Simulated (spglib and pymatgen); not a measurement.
# Cr$_{4}$InAgSe$_{8}$: one structure

This cell was written in a non-standard basis with a shifted origin.

```cif
data_AgCr4InSe8
_chemical_formula_sum 'Ag1 Cr4 In1 Se8'
_space_group_name_H-M_alt 'P 1'
_space_group_IT_number 1
_cell_length_a 7.67412
_cell_length_b 18.79769
_cell_length_c 7.67412
_cell_angle_alpha 90.000
_cell_angle_beta 60.000
_cell_angle_gamma 35.264
loop_
_space_group_symop_operation_xyz
  'x, y, z'
loop_
_atom_site_label
_atom_site_type_symbol
_atom_site_fract_x
_atom_site_fract_y
_atom_site_fract_z
_atom_site_occupancy
Ag1 Ag 0.03080 0.62072 0.71811 1
Cr1 Cr 0.51500 0.24967 0.23391 1
Cr2 Cr 0.06240 0.73387 0.20231 1
Cr3 Cr 0.03080 0.24967 0.71811 1
Cr4 Cr 0.51500 0.24967 0.71811 1
In1 In 0.03080 0.87072 0.71811 1
Se1 Se 0.91312 0.03985 0.27695 1
Se2 Se 0.58964 0.48101 0.71811 1
Se3 Se 0.15344 0.44973 0.15679 1
Se4 Se 0.03080 0.48101 0.71811 1
Se5 Se 0.03080 0.01105 0.71811 1
Se6 Se 0.46948 0.01105 0.27943 1
Se7 Se 0.46948 0.01105 0.71811 1
Se8 Se 0.58964 0.48101 0.15927 1
```

Task: Find the space group, the conventional cell and the occupied Wyckoff positions.

Result: Cubic, point group -43m, Pearson symbol cF56; the primitive cell holds 14 atoms. Sites, in one of the equivalent choices of origin:

Space group F-43m (No. 216); a = b = c = 10.8528 Å, α = β = γ = 90.00°

| atom | site | symmetry | x | y | z |
|---|---|---|---|---|---|
| Cr | 16e | .3m | 0.6211 | 0.6211 | 0.6211 |
| In | 4a | -43m | 0.0000 | 0.0000 | 0.0000 |
| Ag | 4c | -43m | 0.2500 | 0.2500 | 0.2500 |
| Se | 16e | .3m | 0.8597 | 0.8597 | 0.8597 |
| Se | 16e | .3m | 0.3897 | 0.3897 | 0.3897 |

The structure is the DFT-relaxed one (GGA, GGA+U or r2SCAN) of Materials Project entry mp-1226322. By spglib and pymatgen, symprec 0.01 Å.
